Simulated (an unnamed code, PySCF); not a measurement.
Potential energy curve for CH, doublet.

UHF/LANL2DZ = unrestricted Hartree-Fock/LANL2DZ (PySCF); UCCSDT = unnamed code with CCSDT on UHF/cc-pVTZ, frozen core; NEVPT4(SD) = FIC NEVPT4(SD) on CASSCF(5,5)/cc-pVTZ, frozen core run with the unnamed code.

Total energies in hartree (comparable only within one method and basis):

```
R / Å  UHF/LANL2DZ     UCCSDT  NEVPT4(SD)
-----  -----------  ---------  ----------
0.89     -38.21661  -38.36597   -38.36324
0.95     -38.24107  -38.38936   -38.38664
1.01     -38.25494  -38.40291   -38.40020
1.06     -38.26062  -38.40875   -38.40605
1.08     -38.26173  -38.41000   -38.40730
1.13     -38.26220  -38.41097   -38.40829
1.15     -38.26162  -38.41064   -38.40797
1.19     -38.25940  -38.40899   -38.40633
1.25     -38.25405  -38.40457   -38.40194
1.29     -38.24949  -38.40068   -38.39806
1.39     -38.23607  -38.38890   -38.38635
1.54     -38.21492  -38.36899   -38.36658
```

The scan ran from 0.89 to 4.53 Å; beyond the distances shown one of the unrestricted levels run for this scan, shown here or not, changes its spin distribution in one step. The unrestricted determinant behind UHF/LANL2DZ, UCCSDT is spin-contaminated at 0.89 to 1.54 Å (<S²> up to 1.2, against 0.75 for a pure doublet).
